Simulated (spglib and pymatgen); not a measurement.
Simulated powder pattern, Fe Kα, λ = 1.93735 Å (kinematic, ideal powder, no thermal factors, no anomalous dispersion; the 14 strongest lines at most, above 1 %, up to 2θ = 90°):

```csv
2θ (°),I/Imax (%)
31.10,7.6
44.55,17
54.32,23
57.55,100
63.93,6.6
64.84,2.8
72.80,13
73.65,13
```

Task: To which candidate does the pattern belong?
(A) BAs, F-43m (No. 216), a = b = c = 4.8193 Å, α = β = γ = 90.00°
(B) Cr2B, I4/mcm (No. 140), a = b = 5.1105 Å, c = 4.2439 Å, α = β = γ = 90.00°
(C) Cr2Te3, P-31c (No. 163), a = b = 6.8959 Å, c = 12.5022 Å, α = β = 90.00°, γ = 120.00°
(D) Cr2Se3, P-31c (No. 163), a = b = 6.3364 Å, c = 11.7732 Å, α = β = 90.00°, γ = 120.00°

Result: B, Cr2B, I4/mcm (No. 140), a = b = 5.1105 Å, c = 4.2439 Å, α = β = γ = 90.00°

Other candidates: Cr2Se3, DFT-relaxed, Materials Project mp-1189023; Cr2Te3, DFT-relaxed, Materials Project mp-2750; BAs, DFT-relaxed, Materials Project mp-10044.

Structure: Materials Project mp-15809, relaxed with DFT. Worked out with spglib and pymatgen to 0.01 Å.
